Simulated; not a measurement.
Unnamed-code run on Ca₃Zr (P1, 4 atoms in the cell): self-consistent single point.

Computed with PBE-D3BJ-ATM (plane waves, PAW; the unnamed code).

```yaml
crystal:
  lattice:
    - [-2.51356, 2.51356, 5.59880]
    - [2.51356, -2.51356, 5.59880]
    - [2.51356, 2.51356, -5.59880]
  atoms:
    - { symbol: Ca, position: [0.51410, 0.50084, 0.00886] }
    - { symbol: Ca, position: [0.73800, 0.24891, 0.48288] }
    - { symbol: Ca, position: [0.24895, 0.75511, 0.51004] }
    - { symbol: Zr, position: [0.99894, 0.99514, 0.99822] }
```

Reference input (self-consistent single point, DFT, PBE, plane waves, default PAW files): kpoints.mp_grid.grid = 6 6 8; kpoints.mp_grid.shift = 0.5 0.5 0.5; hamiltonian.xc = pbe; hamiltonian.pseudopotentials = {kind: paw} (the program's default PAW files); scf.occupations.method = cold; scf.occupations.width = 0.05 eV. This run's input differs from it in these lines:

```diff
@@ -14,2 +14,3 @@
   xc: pbe
+  dispersion: d3bjatm
   pseudopotentials: { kind: paw }
```

Output, abridged:

```
SCF iter   1: F=—  HF=-9633.708249 eV  |F-HF|=—  |Δ(HF+E_count)|=         —  Δρ=3.78e-3  dr2=2.44e-2  ethr=1.77e-3  ⟨swp⟩=7.0  Hψ=19577  notcnv=0
all-band conjugate gradients solve this SCF's bands
preconditioner: auto → Kerker (q_TF=auto, 2.228 Å⁻¹)
SCF iter   2: F=—  HF=-9633.707010 eV  |F-HF|=—  |Δ(HF+E_count)|=   1.24e-3  S|Δr|=    0.00e0  Δρ=1.69e-3  dr2=4.94e-3  ethr=5.81e-5  ⟨swp⟩=1.8  Hψ=5040  notcnv=0
   [... lines left out ...]
SCF iter   5: F=—  HF=-9633.707004 eV  |F-HF|=—  |Δ(HF+E_count)|=   1.16e-5  S|Δr|=    0.00e0  Δρ=5.50e-5  dr2=4.60e-6  ethr=2.71e-7  ⟨swp⟩=2.0  Hψ=6148  notcnv=0
SCF iter   6: F=—  HF=-9633.706846 eV  |F-HF|=—  |Δ(HF+E_count)|=   1.58e-4  S|Δr|=    0.00e0  Δρ=1.59e-5  dr2=4.11e-7  ethr=1.10e-8  ⟨swp⟩=2.0  Hψ=5005  notcnv=0
SCF iter   7: F=-9633.706846 eV  HF=-9633.706846 eV  |F-HF|=1.36e-9  |Δ(HF+E_count)|=   2.96e-9  S|Δr|=    0.00e0  Δρ=4.35e-6  dr2=2.66e-8  ethr=2.38e-10  ⟨swp⟩=5.6  Hψ=15572  notcnv=0
SCF 1 converged in 7 iterations: F = -9633.706846 eV  dr2 = 2.66e-8
Stability not checked (fill_not_monotonic)
Free energy (F): -9633.706846 eV
Internal energy: -9633.707906 eV  (E = F + TS)
E sigma→0 (E₀):  -9633.707200 eV
Entropy (-TS):   0.001059 eV (0.265 meV/atom)
Fermi energy:    6.641115 eV
--- Forces (eV/Å), atoms counted from 1 ---
  atom   1  Ca     0.01640963    -0.18605086    -0.10049521
  atom   2  Ca     0.10766030     0.25546982    -0.01580301
  atom   3  Ca    -0.15776995    -0.12320074     0.09129814
  atom   4  Zr     0.03369734     0.05378824     0.02500106
--- Stress (GPa, compression-positive) ---
       -1.797559       0.042959       0.085155
        0.042959      -1.758219      -0.121547
        0.085155      -0.121547      -2.755597
  P = ⅓ Tr σ = -2.1038 GPa (-21.038 kbar)
  The stress holds the Pulay correction. Without it, at fixed plane waves, as pw.x and ABINIT print it: P = -2.1108 GPa
```

The run converged in 7 iterations. Against the reference run the pressure goes from -0.92 to -2.10 GPa and the largest force hardly changes (0.277 to 0.278 eV/Å).

The starting cell was generated: these elements placed on a structure prototype, without a prior relaxation; it need not be a known phase or ordering of this composition. Its atoms were displaced at random. The unnamed code's pressure includes its estimate of the finite-basis (Pulay) stress.

Cost on one core of a shared machine: roughly 30 s.

Keys are those of the unnamed code.
